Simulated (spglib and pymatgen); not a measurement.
A powder of KSn is tetragonal.

Simulated powder pattern, Ag Kα, λ = 0.560885 Å (kinematic, ideal powder, no thermal factors, no anomalous dispersion; the 18 strongest lines at most, above 1 %, up to 2θ = 30°):

```csv
2θ (°),I/Imax (%)
5.25,100
5.62,23
10.28,47
10.63,45
11.04,18
11.23,23
11.25,19
11.37,29
11.76,16
12.69,16
13.29,31
14.76,11
14.99,14
16.50,13
17.65,14
19.00,18
19.39,16
22.47,12
```

Task: Index the lines and give the lattice centring and cell parameters.

Result: Centring I, a = b = 11.4459 Å, c = 18.7600 Å, α = β = γ = 90.00°. Lines: 5.25° (112), 5.62° (200), 10.28° (321), 10.63° (215), 11.04° (116), 11.23° (314), 11.25° (400), 11.37° (323), 11.76° (402), 12.69° (413), 13.29° (325), 14.76° (512), 14.99° (433), 16.50° (435), 17.65° (1 1 10), 19.00° (631), 19.39° (527)+(3 1 10), 22.47° (5 1 10)+(637). The structure behind the pattern has space group I4₁/acd, origin choice 1 (No. 142); the lines alone need not fix it.

Structure: Materials Project mp-542374, relaxed with DFT. By spglib and pymatgen, symprec 0.01 Å.
